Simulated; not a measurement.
# Lattice dynamics of Ga2Ag (built on the sites of a database entry of Al2Cu), part 2 of 2

How does Ga2Ag (built on the sites of a database entry of Al2Cu) vibrate, and is this structure a minimum?

DFT PBEsol, scalar-relativistic, plane waves, PAW.

So far. Step 3 (Tight relaxation): The forces vanish by symmetry and the pressure is 0.009 GPa, within the tolerances set. The cell now holds 18.98 Å³/atom. Step 4 (Linear response at the zone centre): Before it was imposed, the acoustic sum rule was missed by 8.0e-5 eV/Å². Small misses are needed for a sound result but don't prove that mesh and cutoff are converged. The lowest optical mode is real, 76.3 cm⁻¹. The relaxed cell has a = 3.747, c = 4.055 Å (conventional setting).

The structure was built from a prototype and need not be the compound's stable phase.

**5. Phonons on a q mesh (continued)**

The partial phonon density of states has structure finer than the step of the table below, so its rows give means over 10 cm⁻¹, whole bins alone (the curve runs from -56.8 to 255 cm⁻¹). Peaks (cm⁻¹: height): Ag -31.3: 0.00939, 51.0: 0.0373, 96.1: 0.0266, 123.6: 0.0219; Ga -31.3: 0.0120, 55.0: 0.0256, 88.3: 0.0474, 123.6: 0.0524, 186.3: 0.0373.

Phonopy on the run's constants, 15x15x15 mesh, Gaussian sigma 2.2 cm-1. Interpolated from a 2×2×2 q mesh, rough between the solved points. The partial phonon density of states by wavenumber; means over each step; values in 1/cm⁻¹/cell:

| wavenumber (cm⁻¹) | Ag | Ga |
| --- | --- | --- |
| -50 | 9.7e-4 | 6.2e-4 |
| -40 | 0.00747 | 0.00568 |
| -30 | 0.00851 | 0.0105 |
| -20 | 0.00547 | 0.00900 |
| -10 | 0.00458 | 0.00573 |
| 0 | 0.00187 | 0.00253 |
| 10 | 0.00531 | 0.00892 |
| 20 | 0.0103 | 0.0124 |
| 30 | 0.0199 | 0.0193 |
| 40 | 0.0252 | 0.0209 |
| 50 | 0.0348 | 0.0226 |
| 60 | 0.0236 | 0.0205 |
| 70 | 0.0139 | 0.0202 |
| 80 | 0.0150 | 0.0335 |
| 90 | 0.0199 | 0.0446 |
| 100 | 0.0193 | 0.0366 |
| 110 | 0.0123 | 0.0347 |
| 120 | 0.0187 | 0.0436 |
| 130 | 0.0135 | 0.0359 |
| 140 | 0.0115 | 0.0290 |
| 150 | 0.0112 | 0.0307 |
| 160 | 0.00479 | 0.0232 |
| 170 | 9.2e-4 | 0.0211 |
| 180 | 0.00205 | 0.0276 |
| 190 | 0.00336 | 0.0329 |
| 200 | 0.00217 | 0.0195 |
| 210 | 0.00144 | 0.0123 |
| 220 | 0.00106 | 0.00961 |
| 230 | 7.3e-4 | 0.00547 |
| 240 | 1.4e-4 | 8.7e-4 |
| 250 | 0 | 3.0e-7 |

Symmetry leaves 6 wavevectors to solve. The lowest mode among them, the acoustic zeros apart, lies at q = (0, -0.5, -0.5) and is imaginary, 47.6i cm⁻¹, so the energy falls along it.

**6. Another isotope, element Ag, natural mass 107.868 amu**

An isotope changes the mass and not the force constants, so no new electronic calculation is needed; the shifts show which modes move this element.

The same force constants with the mass of Ag changed from 107.868 to 108.905 u (phonopy, no LO-TO term). Both lists are sorted by frequency; levels can cross, so a row need not hold one and the same mode. Modes under 3 cm⁻¹ are left out. Isotope shifts, by row:

| q | rank | natural mass (cm⁻¹) | changed mass (cm⁻¹) |
| --- | --- | --- | --- |
| 0 0 0 | 4 | 76.26 | 76.07 |
| 0 0 0 | 5 | 76.26 | 76.07 |
| 0 0 0 | 6 | 77.34 | 77.34 |
| 0 0 0 | 7 | 163.8 | 163.3 |
| 0 0 0 | 8 | 195.6 | 195.5 |
| 0 0 0 | 9 | 195.6 | 195.5 |
| 0 0 -0.5 | 1 | 53.47 | 53.47 |
| 0 0 -0.5 | 2 | 53.47 | 53.47 |
| 0 0 -0.5 | 3 | 70.07 | 69.73 |
| 0 0 -0.5 | 4 | 70.07 | 69.73 |
| 0 0 -0.5 | 5 | 71.83 | 71.83 |
| 0 0 -0.5 | 6 | 126.4 | 125.8 |
| 0 0 -0.5 | 7 | 127.9 | 127.9 |
| 0 0 -0.5 | 8 | 182.9 | 182.9 |
| 0 0 -0.5 | 9 | 182.9 | 182.9 |
| 0 -0.5 0 | 1 | 50.44 | 50.23 |
| 0 -0.5 0 | 2 | 50.59 | 50.37 |
| 0 -0.5 0 | 3 | 51.39 | 51.3 |
| 0 -0.5 0 | 4 | 87.16 | 87.16 |
| 0 -0.5 0 | 5 | 106.5 | 106.5 |
| 0 -0.5 0 | 6 | 110.1 | 110.1 |
| 0 -0.5 0 | 7 | 146.2 | 145.8 |
| 0 -0.5 0 | 8 | 155.2 | 155.1 |
| 0 -0.5 0 | 9 | 157.1 | 157.1 |
| 0 -0.5 -0.5 | 1 | -47.6 | -47.46 |
| 0 -0.5 -0.5 | 2 | 59.03 | 58.75 |
| 0 -0.5 -0.5 | 3 | 90 | 89.7 |
| 0 -0.5 -0.5 | 4 | 106.9 | 106.9 |
| 0 -0.5 -0.5 | 5 | 109 | 109 |
| 0 -0.5 -0.5 | 6 | 114.3 | 114.3 |
| 0 -0.5 -0.5 | 7 | 126.2 | 126 |
| 0 -0.5 -0.5 | 8 | 142.6 | 142.6 |
| 0 -0.5 -0.5 | 9 | 184.9 | 184.6 |

A mode of this element alone would shift by -0.48 %. The highest zone-centre frequency without the field goes from 195.6 to 195.5 cm⁻¹ (-0.0 %). The product of the frequency ratios over all optical modes at Γ is 0.992; the product rule, (m/m′)^(3k/2) (M′/M)^(3/2) with k = 1 such atoms and M the mass of the cell, gives 0.992.

**7. Another isotope, element Ga, natural mass 69.723 amu**

The same for Ga, from 69.72 to 70.92 u.

The same force constants with the mass of Ga changed from 69.723 to 70.925 u (phonopy, no LO-TO term). Both lists are sorted by frequency; levels can cross, so a row need not hold one and the same mode. Modes under 3 cm⁻¹ are left out. Isotope shifts, by row:

| q | rank | natural mass (cm⁻¹) | changed mass (cm⁻¹) |
| --- | --- | --- | --- |
| 0 0 0 | 4 | 76.26 | 75.95 |
| 0 0 0 | 5 | 76.26 | 75.95 |
| 0 0 0 | 6 | 77.34 | 76.68 |
| 0 0 0 | 7 | 163.8 | 163.2 |
| 0 0 0 | 8 | 195.6 | 194 |
| 0 0 0 | 9 | 195.6 | 194 |
| 0 0 -0.5 | 1 | 53.47 | 53.01 |
| 0 0 -0.5 | 2 | 53.47 | 53.01 |
| 0 0 -0.5 | 3 | 70.07 | 70.07 |
| 0 0 -0.5 | 4 | 70.07 | 70.07 |
| 0 0 -0.5 | 5 | 71.83 | 71.22 |
| 0 0 -0.5 | 6 | 126.4 | 126.4 |
| 0 0 -0.5 | 7 | 127.9 | 126.8 |
| 0 0 -0.5 | 8 | 182.9 | 181.3 |
| 0 0 -0.5 | 9 | 182.9 | 181.3 |
| 0 -0.5 0 | 1 | 50.44 | 50.39 |
| 0 -0.5 0 | 2 | 50.59 | 50.56 |
| 0 -0.5 0 | 3 | 51.39 | 51.12 |
| 0 -0.5 0 | 4 | 87.16 | 86.42 |
| 0 -0.5 0 | 5 | 106.5 | 105.6 |
| 0 -0.5 0 | 6 | 110.1 | 109.3 |
| 0 -0.5 0 | 7 | 146.2 | 145.8 |
| 0 -0.5 0 | 8 | 155.2 | 154 |
| 0 -0.5 0 | 9 | 157.1 | 155.8 |
| 0 -0.5 -0.5 | 1 | -47.6 | -47.44 |
| 0 -0.5 -0.5 | 2 | 59.03 | 59.03 |
| 0 -0.5 -0.5 | 3 | 90 | 89.76 |
| 0 -0.5 -0.5 | 4 | 106.9 | 106 |
| 0 -0.5 -0.5 | 5 | 109 | 108.1 |
| 0 -0.5 -0.5 | 6 | 114.3 | 113.3 |
| 0 -0.5 -0.5 | 7 | 126.2 | 125.6 |
| 0 -0.5 -0.5 | 8 | 142.6 | 141.4 |
| 0 -0.5 -0.5 | 9 | 184.9 | 183.8 |

A mode of this element alone would shift by -0.85 %. The highest zone-centre frequency without the field goes from 195.6 to 194.0 cm⁻¹ (-0.8 %). The product of the frequency ratios over all optical modes at Γ is 0.964; the product rule, (m/m′)^(3k/2) (M′/M)^(3/2) with k = 2 such atoms and M the mass of the cell, gives 0.964.

**8. What came out**

```json
{
 "space group after relaxation (within 0.01 Å)": "P4/mmm",
 "volume per atom": "19.0 Å³",
 "electronic character": "no gap on this mesh",
 "highest optical mode at the zone centre (no LO-TO term)": "196 cm⁻¹",
 "lowest optical zone-centre mode": "76.3 cm⁻¹",
 "lowest mode on the q mesh (acoustic modes at Γ apart)": "-47.6 cm⁻¹",
 "highest frequency on the path or at a solved wavevector": "239 cm⁻¹",
 "imaginary modes on the 2×2×2 q mesh": "yes"
}
```

**Reading.** Modes are clearly imaginary (beyond 10i cm⁻¹) at 3 of the 6 irreducible wavevectors, most at q = (0, -0.5, -0.5) (47.6i cm⁻¹), so this structure is not a minimum of the energy. The optical modes at Γ span 76 to 196 cm⁻¹. The highest mode in this list at Γ, 195.6 cm⁻¹, is mostly motion of Ga (95 % of the kinetic energy). The q mesh stands for a supercell only 7.5 Å across, so branches between the solved wavevectors are rough. With no gap, or one that is small against the smearing, the frequencies hang on the k mesh and the smearing, most of all near Kohn anomalies. The phonon runs are without spin polarisation, although the cell has an odd electron count. The starting cell was built on a prototype and not taken from a measurement, so the phase need not exist. These are harmonic frequencies at zero temperature: anharmonic shifts, linewidths and thermal expansion are left out.

Measured cost of this study's runs, whether or not they are used above (PBEsol, Ga2Ag, cutoff 420 eV), all on 8 threads of Intel Xeon Platinum 8488C (Sapphire Rapids), shared host:

| run | atoms | k-mesh | q-mesh | runs | wall time |
| --- | --- | --- | --- | --- | --- |
| SCF | 3 | 4×4×6 | – | 1 | 0.4 s |
| cell relaxation | 3 | 10×10×14 | – | 1 | 32 s |
| cell relaxation | 3 | 12×12×16 | – | 1 | 12 s |
| DFPT phonons | 3 | 12×12×16 | – | 1 | 35 s |
| DFPT phonons | 3 | 12×12×16 | 2×2×2 | 1 | 3.5 min |
| SCF | 6 | 10×8×8 | – | 8 | 3.1 to 4.2 s each |
| cell relaxation | 6 | 10×8×8 | – | 1 | 34 s |
| cell relaxation | 6 | 8×8×10 | – | 1 | 11 s |
| DFPT phonons | 6 | 8×8×10 | – | 1 | 1.9 min |
| SCF | 6 | 10×10×10 | – | 24 | 2.6 to 8.9 s each |
| cell relaxation | 6 | 10×10×10 | – | 5 | 13 s to 2.2 min each |
| DFPT phonons | 6 | 10×10×10 | – | 2 | 4 to 4.3 min each |
| cell relaxation | 6 | 8×8×8 | – | 1 | 16 s |
| DFPT phonons | 6 | 8×8×8 | – | 1 | 3 min |

[Logs are printed without paths, hosts, clocks, repeated set-up lines and the standing remarks that a program may print on its own settings, such as how far it seeks lower states.]

[Hosts, paths, dates, database ids (printed as entryN), source tags and the programs' standing remarks are cut or masked in the printed files.]
